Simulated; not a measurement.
# Zr2C(OH)2 MXene monolayer in a perpendicular field, part 2 of 2

Aim: how the Zr2C(OH)2 MXene monolayer screens a field along its normal, and what the field does to its bands. A positive field points along +c.

Plane-wave DFT, PBE-D3(BJ), built-in PAW (set soft_1); PAW set soft_1.

So far. Step 2 (Relaxation): The lattice constant a goes from 3.289 to 3.292 Å.

## (3) Atoms held, field 0

A sawtooth potential applies the field, turning back in the middle of the vacuum. With the dipole correction the typed value is the field outside the slab. The induced dipole is small, so the SCF threshold is tight.

The cell differs from the one that the last finished run ended in (c 44.813 → 25.152 Å).

File input.yaml:

```yaml
crystal:
  lattice:
    - [3.2915190641, 0.0, 0.0]
    - [-1.645759532, 2.8505391265, 0.0]
    - [0.0, 0.0, 25.1522439457]
  atoms:
    - { symbol: H, position: [0.3333333333, 0.6666666667, 0.357820957] }
    - { symbol: O, position: [0.3333333333, 0.6666666667, 0.3965115901] }
    - { symbol: Zr, position: [0.6666666667, 0.3333333333, 0.4506539867] }
    - { symbol: C, position: [0.0, 0.0, 0.5] }
    - { symbol: Zr, position: [0.3333333333, 0.6666666667, 0.5493460133] }
    - { symbol: O, position: [0.6666666667, 0.3333333333, 0.6034884099] }
    - { symbol: H, position: [0.6666666667, 0.3333333333, 0.642179043] }
kpoints:
  mp_grid: { grid: [18, 18, 1] }
  band_path:
    path: [[0, 0, 0], [0.5, 0, 0], [0.33333333, 0.33333333, 0], [0, 0, 0]]
    npoints: 16
hamiltonian:
  xc: pbe
  dispersion: d3bj
  pseudopotentials: { kind: paw, paw: { folder: soft_1 } }
scf:
  occupations: { method: fermi_dirac, width: 0.02585 }
  convergence: { dr2_threshold: 1.0e-10 }
efield:
  axis: 3
  dipole_correction: true
  ramp_position: 0.97
  ramp_width: 0.06
  amplitude: 0
output:
  dos: { projected: true, e_range: [-6, 5] }
  write_potential: true
  write_density: true
  volumetric_format: npy
  elf: true
```

Launch:

```console
> dft run input.yaml --threads 2 --pin off --max-ram 3072MiB --backend cpu --events-out ev --progress --plain --runs-dir out
```

Numbers of over 12 decimals in the logs are rounded to 6 here.

Output:

```text
[...]
Crystal: 7 atoms, lattice volume = 235.994 Å³
Basis set: ecut = 420 eV, 4681 PW (Γ)
Bands: 28, of which v1, the nominal top of the filled ones, is band 21 counted from 1 (20 counted from 0)
Symmetry: 6 space group operations
k-points: 37 of 324 (time reversal used)
[...]
SCF iter   1: F=—  HF=-9799.421523 eV  |F-HF|=—  |Δ(HF+E_count)|=         —  Δρ=8.48e-2  dr2=2.93e1  ethr=3.10e-3  p=0.000 e·Å  D=1.76e-14 V/Å  ΔV_dip=-0.00 eV  dr2_dipole=5.42e-13  V_vac-E_F(+/−)=7.59/7.59 eV  ⟨swp⟩=8.7  Hψ=5592  notcnv=0
efield: sawtooth ramp at fractional position 0.9700 (set: `efield.ramp_position`, or a place that a band, a saddle search or an elastic batch's reference lends), width 0.0600; the density the first Hamiltonian is built on has a dipole p = 0.000 e·Å; the dipole correction subtracts the counter field D = 1.76e-14 V/Å, which shifts the + side's vacuum level by -0.00 eV against the − side's; the planar-averaged density in the ramp window peaks in size at 2.9e-6 e/Å³
[...]
SCF iter   2: F=—  HF=-9843.367524 eV  |F-HF|=—  |Δ(HF+E_count)|=    4.39e1  Δρ=1.92e-1  dr2=1.89e3  ethr=3.10e-3  p=-0.000 e·Å  D=-8.03e-5 V/Å  ΔV_dip=0.00 eV  dr2_dipole=9.53e-5  V_vac-E_F(+/−)=-3.94/-3.94 eV  ⟨swp⟩=17.3  Hψ=12317  notcnv=0  defer=64  recentre
[...]
SCF iter  22: F=-9791.552328 eV  HF=-9791.552328 eV  |F-HF|=2.73e-11  |Δ(HF+E_count)|=  1.66e-10  Δρ=9.50e-8  dr2=3.70e-11  ethr=1.00e-12  p=-0.000 e·Å  D=-5.44e-7 V/Å  ΔV_dip=0.00 eV  dr2_dipole=5.32e-12  V_vac-E_F(+/−)=2.07/2.07 eV  ⟨swp⟩=13.5  Hψ=5879  notcnv=0
SCF 1 converged in 22 iterations: F = -9791.552328 eV  dr2 = 3.70e-11
[...]
NSCF: frozen V_eff on 49 k-points
efield: sawtooth ramp at fractional position 0.9700 (kept from the solve that this one continues, or follows in the run), width 0.0600; the density the first Hamiltonian is built on has a dipole p = -0.000 e·Å; the dipole correction subtracts the counter field D = -5.44e-7 V/Å, which shifts the + side's vacuum level by +0.00 eV against the − side's; the planar-averaged density in the ramp window peaks in size at 4.9e-6 e/Å³
WARN: The output density's exchange-correlation potential varies sharply where the density is thin. Do not read a vacuum level from v_tot or v_xc, or from such a field of the output density. On a cell that repeats whose density bears no net charge and no dipole along the vacuum's axis use v_es (v_loc + v_h of the components); under efield.dipole_correction with no amplitude use v_es + v_field, which holds any externa [...]
SCF converged after 22 iterations
Free energy (F): -9791.552328 eV
[...]
Internal energy: -9791.548032 eV  (E = F + TS)
E sigma→0 (E₀):  -9791.550180 eV
Entropy (-TS):   -0.004296 eV (-0.614 meV/atom)
Fermi energy:    2.546360 eV
Dipole field:    D = 0.000002 V/Å  (p = 0.000003 e·Å, saw-weighted, corrected)
Work function:   Φ+ = 2.0698 eV   Φ− = 2.0699 eV
Levels:          The Fermi level and band energies are counted from a zero that moves with the ramp; work functions are not
[...]
--- Band table (eV; the first three rows and the last of 37) ---
  k-point 0: bands = [... 17 lower, -2.0494, -0.1885, -0.1885, 2.3314, 2.4678, 2.7585, 2.8099, 2.8099, ... 3 higher]
  k-point 1: bands = [... 17 lower, -1.9599, -0.3204, -0.2138, 2.3834, 2.5041, 2.6660, 2.8441, 2.8815, ... 3 higher]
  k-point 2: bands = [... 17 lower, -1.7709, -0.6438, -0.2744, 2.3253, 2.5391, 2.6175, 3.0550, 3.0876, ... 3 higher]
  k-point 36: bands = [... 17 lower, -1.4199, -1.4199, -0.7745, 3.3221, 3.7216, 3.7216, 5.4587, 5.4587, ... 3 higher]
```

It took 34 s on 2 threads of Arm Neoverse V2, shared host; peak memory 0.59 GiB; 67 s of CPU time.

This step gave:

| Quantity | Value |
| --- | --- |
| energy at zero smearing | -9791.5502 eV |
| work function, upper face | 2.070 eV |
| dipole along the normal | 3.02e-6 e·Å |

Running mean over a fixed 2.7 Å (it still follows the layers) of the planar mean; the ramp of the sawtooth is left out. Table of electron's electrostatic potential energy less the Fermi level by z:

```
z (Å)  electron's electrostatic potential energy less the Fermi level (eV)
  3.5                                                                 2.06
  4.0                                                                 2.06
  4.5                                                                 2.05
  5.0                                                                 2.03
  5.5                                                                 2.00
  6.0                                                                 1.94
  6.5                                                                 1.85
  7.0                                                                 1.68
  7.5                                                                 1.32
  8.0                                                                0.779
  8.5                                                              -0.0879
  9.0                                                                -1.52
  9.5                                                                -3.36
 10.0                                                                -6.37
 10.5                                                                -9.07
 11.0                                                                -10.6
 11.5                                                                -11.1
 12.0                                                                -11.6
 12.5                                                                -11.9
 13.0                                                                -11.7
 13.5                                                                -11.2
 14.0                                                                -10.8
 14.5                                                                -9.67
 15.0                                                                -7.30
 15.5                                                                -4.19
 16.0                                                                -2.00
 16.5                                                               -0.497
 17.0                                                                0.603
 17.5                                                                 1.15
 18.0                                                                 1.60
 18.5                                                                 1.80
 19.0                                                                 1.92
 19.5                                                                 1.99
 20.0                                                                 2.02
 20.5                                                                 2.05
 21.0                                                                 2.06
 21.5                                                                 2.06
 22.0                                                                 2.07
```

The density of states has structure finer than the step of the table below, so its rows give means over 0.25 eV, whole bins alone (the curve runs from -6 to 1.99 eV). Peaks (eV: height): -5.590: 24.7, -5.450: 16.3, -4.130: 12.8, -3.330: 18.9.

The density of states by energy, zero at the Fermi level; means over each step:

| energy (eV) | density of states (states/eV a cell) |
| --- | --- |
| -5.75 | 9.29 |
| -5.50 | 9.87 |
| -5.25 | 0 |
| -5.00 | 0 |
| -4.75 | 0 |
| -4.50 | 0.253 |
| -4.25 | 2.19 |
| -4.00 | 5.16 |
| -3.75 | 3.05 |
| -3.50 | 4.44 |
| -3.25 | 4.81 |
| -3.00 | 3.07 |
| -2.75 | 0.778 |
| -2.50 | 0 |
| -2.25 | 0.144 |
| -2.00 | 0.607 |
| -1.75 | 0.694 |
| -1.50 | 0.791 |
| -1.25 | 0.869 |
| -1.00 | 0.981 |
| -0.75 | 1.28 |
| -0.50 | 1.02 |
| -0.25 | 0.939 |
| 0.00 | 1.72 |
| 0.25 | 2.50 |
| 0.50 | 2.36 |
| 0.75 | 2.01 |
| 1.00 | 2.09 |
| 1.25 | 1.97 |
| 1.50 | 1.95 |
| 1.75 | 2.69 |

Projected DOS per atom over height of the atomic layer and energy from the Fermi level. Layers: H O Zr C Zr O H from below.

Ten even steps from '_' (0.00 states/eV) to '@' (2.75 states/eV), each cell a mean:
```
____::__::____
____..__..____
____..__..____
____..__..____
____::__::____
____..__..____
____..__..____
____..__..____
____..__..____
____..__..____
____..__..____
______________
______________
____..==..____
____--%%--____
____::**::____
__..--%%--..__
______..______
______________
______________
__@@..__..@@__
__@@..__..@@__
```
Columns: height of the atomic layer (Å) from 9 to 16.2 (not evenly spaced); rows upwards: energy from the Fermi level (eV) from -5.96 to 1.96.

The electronic bands at the labelled points (eV, zero at the Fermi level):

```csv
point,band 18,band 19,band 20,band 21,band 22,band 23,band 24,band 25
Γ,-4.60,-2.73,-2.73,-0.21,-0.08,0.21,0.26,0.26
halfway,-3.98,-3.80,-2.92,-1.27,0.69,0.79,1.40,1.51
M,-4.17,-3.34,-2.81,-2.25,2.10,3.07,3.27,3.32
halfway,-4.09,-3.60,-3.33,-1.00,1.96,2.34,2.49,3.26
K,-3.97,-3.97,-3.32,0.78,1.18,1.18,2.91,2.91
halfway,-4.01,-3.68,-3.35,-0.58,0.00,1.13,1.28,2.11
Γ,-4.60,-2.73,-2.73,-0.21,-0.08,0.21,0.26,0.26
```

ELF in the ca plane at fractional y = 0.333, with atoms of Zr and O and H within 0.2 Å of it. It is the smooth field of the valence electrons, not physical close to the nuclei.

Ten even steps from '0' (0.01) to '9' (0.97), each cell a mean:
```
00012232100000012113653233210267644210001232
00012232110000000037777323211587778730001232
00012333110000000057437412311674599951001232
00012333110000000047557413311576689841001232
00012232100000001125775223210378766420001232
00012232100000123311332344211135532100001232
00012232100001235641124664233101100000002333
00012232100001235641125764233200000000011333
00012232100000124520112554222113310000002233
```
Columns run along c (16.0 Å, from fractional 0.16 to 0.79 of the cell), rows up along a (3.3 Å). Atoms in or near the plane, at fractional coordinates: Zr at (0.45, 0.67), O at (0.60, 0.67), H at (0.64, 0.67).

Electrostatic potential energy in the ca plane at fractional y = 0.333, with atoms of Zr and O and H within 0.2 Å of it. With pseudopotentials it is smooth inside the atoms' cores, unlike the true potential.

Ten even steps from '0' (-44 eV) to '9' (5 eV), each cell a mean:
```
99999999999999999985335899988898999999999999
99999999999999999861001689999852377899999999
99999999999999999840000489999720021699999999
99999999999999999850000589999831144799999999
99999999999999999973103799988875688999999999
99999999999999999987667899877899999999999999
99999999999999999999889998766789999999999999
99999999999999999999999998755789999999999999
99999999999999999998888998877899999999999999
```
Columns run along c (16.0 Å, from fractional 0.16 to 0.79 of the cell; values clipped at the 3rd and 97th percentile), rows up along a (3.3 Å). Atoms in or near the plane, at fractional coordinates: Zr at (0.45, 0.67), O at (0.60, 0.67), H at (0.64, 0.67).

Valence density in the ca plane at fractional y = 0.333, with atoms of Zr and O and H within 0.2 Å of it. It is the smooth field of the valence electrons, not physical close to the nuclei.

Values in e/Å³, 5 rows by 16 columns, each cell a mean:
```
0.0 0.0 0.2 1.7 1.1 0.2 0.2 1.4 0.5 0.0 0.0 0.0 0.0 0.0 0.0 0.0
0.0 0.0 0.2 3.4 2.4 0.2 0.3 4.9 2.0 0.1 0.0 0.0 0.0 0.0 0.0 0.0
0.0 0.0 0.2 1.8 1.2 0.2 0.2 1.5 0.6 0.0 0.0 0.0 0.0 0.0 0.0 0.0
0.0 0.1 0.3 0.2 0.4 0.4 0.5 0.2 0.1 0.0 0.0 0.0 0.0 0.0 0.0 0.0
0.0 0.1 0.3 0.2 0.4 0.5 0.5 0.1 0.0 0.0 0.0 0.0 0.0 0.0 0.0 0.0
```
Columns run along c (16.0 Å, from fractional 0.30 to 0.94 of the cell), rows up along a (3.3 Å). Atoms in or near the plane, at fractional coordinates: Zr at (0.45, 0.67), O at (0.60, 0.67), H at (0.64, 0.67).

The work function of the upper face is 2.07 eV.

## (4) Atoms held, field 0.1 V/Å

input.yaml: that of step 3 with these lines changed.

```diff
@@ -28,7 +28,6 @@
   dipole_correction: true
-  ramp_position: 0.97
-  ramp_width: 0.06
-  amplitude: 0
+  ramp_position: 0.9209
+  ramp_width: 0.1582
+  amplitude: 0.1
 output:
-  dos: { projected: true, e_range: [-6, 5] }
   write_potential: true
@@ -36,2 +35 @@
   volumetric_format: npy
-  elf: true
```

Output:

```text
[...]
Crystal: 7 atoms, lattice volume = 235.994 Å³
Basis set: ecut = 420 eV, 4681 PW (Γ)
Bands: 28, of which v1, the nominal top of the filled ones, is band 21 counted from 1 (20 counted from 0)
Symmetry: 6 space group operations
k-points: 37 of 324 (time reversal used)
[...]
k-point 0: bands = [... 17 lower, -2.0553, -0.1944, -0.1944, 2.3240, 2.4651, 2.7526, 2.8041, 2.8041, ... 3 higher]
  k-point 1: bands = [... 17 lower, -1.9658, -0.3262, -0.2196, 2.3759, 2.5014, 2.6603, 2.8383, 2.8757, ... 3 higher]
  k-point 2: bands = [... 17 lower, -1.7768, -0.6496, -0.2802, 2.3195, 2.5312, 2.6154, 3.0492, 3.0818, ... 3 higher]
  k-point 36: bands = [... 17 lower, -1.4269, -1.4245, -0.7803, 3.3162, 3.7139, 3.7176, 5.4525, 5.4532, ... 3 higher]
[key lines of the parts left out:]
SCF converged after 40 iterations
Free energy (F): -9791.555876 eV
Fermi energy:    2.540883 eV
Dipole field:    D = 0.054420 V/Å  (p = 0.070974 e·Å, saw-weighted, corrected)
```

Wall time 46 s (2 threads); peak memory 0.56 GiB; 90 s of CPU time.

The dipole is 0.0710 e·Å.

## (5) Single point, field -0.1 V/Å

input.yaml: that of step 4 with these lines changed.

```diff
@@ -30,3 +30,3 @@
   ramp_width: 0.1582
-  amplitude: 0.1
+  amplitude: -0.1
 output:
```

Output:

```text
[...]
Crystal: 7 atoms, lattice volume = 235.994 Å³
Basis set: ecut = 420 eV, 4681 PW (Γ)
Bands: 28, of which v1, the nominal top of the filled ones, is band 21 counted from 1 (20 counted from 0)
Symmetry: 6 space group operations
k-points: 37 of 324 (time reversal used)
[...]
k-point 0: bands = [... 17 lower, -2.0553, -0.1944, -0.1944, 2.3240, 2.4651, 2.7527, 2.8041, 2.8041, ... 3 higher]
  k-point 1: bands = [... 17 lower, -1.9658, -0.3262, -0.2196, 2.3759, 2.5014, 2.6603, 2.8383, 2.8758, ... 3 higher]
  k-point 2: bands = [... 17 lower, -1.7768, -0.6496, -0.2802, 2.3195, 2.5312, 2.6154, 3.0492, 3.0818, ... 3 higher]
  k-point 36: bands = [... 17 lower, -1.4268, -1.4245, -0.7803, 3.3162, 3.7139, 3.7176, 5.4525, 5.4532, ... 3 higher]
[key lines of the parts left out:]
SCF converged after 36 iterations
Free energy (F): -9791.555876 eV
Fermi energy:    2.540903 eV
Dipole field:    D = -0.054423 V/Å  (p = -0.070977 e·Å, saw-weighted, corrected)
```

Wall time 44 s (2 threads); peak memory 0.56 GiB; 87 s of CPU time.

The dipole is -0.0710 e·Å.

## (6) Response, atoms held

This step: plane-wave DFT, PBE-D3(BJ), built-in PAW (set soft_1); response to a field along the normal, atoms held; PAW set soft_1.

The dipoles give the slope, and the difference of two potentials shows where the field is screened.

Numbers from this step:

* equivalent conductor thickness p/(ε₀AE): 13.69 Å
* distance between the outer atoms: 7.152 Å

The dipole of the cell by applied field:

```csv
applied field (V/Å),dipole of the cell (e·Å)
-0.1000,-0.0710
0.0000,3.0e-6
0.1000,0.0710
```

Local field over the applied field, running mean. From the potentials at -0.1 and 0.1 V/Å; running mean over 2.5 Å. The local field over applied field by z:

```csv
z (Å),local field over applied field
5,0.846
6,0.640
7,0.308
8,-0.0276
9,-0.178
10,-0.160
11,-0.0860
12,-0.0322
13,-0.0246
14,-0.0757
15,-0.148
16,-0.183
17,-0.0632
18,0.251
19,0.597
20,0.823
21,0.933
```

The induced electron density oscillates, so the rows of the table below give means over windows of 0.5 Å about each position, cut where the curve ends. Its maxima inside the range that stand out by 2 % of the span (Å: e/Å³ per V/Å): 7.41: 0.00244, 9.64: 1.6e-4, 10.48: 4.6e-4, 13.83: 0.00118, 15.09: 0.00110, 16.07: 0.00103. Its minima: 9.08: -0.00103, 10.06: -0.00110, 11.32: -0.00118, 14.67: -4.6e-4, 15.51: -1.6e-4, 17.75: -0.00244.

Electrons, planar mean, per unit field. Induced electron density against z; means over each step:

z (Å), induced electron density (e/Å³ per V/Å) and a bar from the least value:
```
      4.5    0.00044 ##################
      5.0    0.00069 ###################
      5.5    0.00104 #####################
      6.0    0.00151 ########################
      6.5    0.00199 ###########################
      7.0    0.00233 ##############################
      7.5    0.00241 ##############################
      8.0    0.00206 ############################
      8.5    0.00087 ####################
      9.0   -0.00073 ##########
      9.5   -0.00030 #############
     10.0   -0.00066 ###########
     10.5    0.00025 #################
     11.0   -0.00052 ############
     11.5   -0.00082 ##########
     12.0   -0.00018 ##############
     12.5   -0.00002 ###############
     13.0    0.00013 ################
     13.5    0.00056 ##################
     14.0    0.00084 ####################
     14.5   -0.00021 ##############
     15.0    0.00050 ##################
     15.5    0.00022 ################
     16.0    0.00084 ####################
     16.5   -0.00032 #############
     17.0   -0.00181 ####
     17.5   -0.00236 
     18.0   -0.00239 
     18.5   -0.00212 ##
     19.0   -0.00166 #####
     19.5   -0.00118 ########
     20.0   -0.00079 ##########
     20.5   -0.00050 ############
     21.0   -0.00034 #############
```

By hand: between -0.1 and 0.1 V/Å the dipole changes by 0.1420 e·Å, a slope of 0.7098 e·Å²/V. A perfect conductor of thickness t has p = ε₀AEt, so t = 180.95 × 0.7098 / 9.383 = 13.69 Å (e/ε₀ = 180.95 V·Å, A in Å²).

The induced dipole is that of a conductor 13.69 Å thick.

## (7) What came out

| Quantity | Value |
| --- | --- |
| gap without field | none |
| work function, upper face | 2.07 eV |
| equivalent conductor thickness, atoms held | 13.7 Å |

In words: The induced dipole equals that of a perfect conductor 13.69 Å thick, while the outer atoms lie 7.15 Å apart. There is no gap over 0.03 eV, with or without the field. The main runs have no spin polarisation; a magnetic state could lie lower and would change these results. Spin-orbit coupling is left out. In 3 runs of the series (0.1 V/Å, -0.1 V/Å and response) the program warns that electrons reach the sawtooth's ramp, which makes dipole and work function less sure. The MXene's terminations sit over the metal atoms of its far layer; the site over carbon or nitrogen, which some compounds prefer, was not run.

[Logs are printed without paths, hosts, clocks, repeated set-up lines and the standing remarks that a program may print on its own settings, such as how far it seeks lower states.]

[Hosts, paths, dates, database ids (printed as entryN), source tags and the programs' standing remarks are cut or masked in the printed files.]

[Maps of the electrostatic potential energy from the program leave out the sawtooth potential of an applied field or a dipole correction, so their vacuum need not be flat; planar profiles and work functions include it.]

[The density of states shown here was stored with 400 of the rows of the run's finer table, so its peaks can read low, often by over a quarter, or be missed, and its means over a window can be off by a tenth or more.]
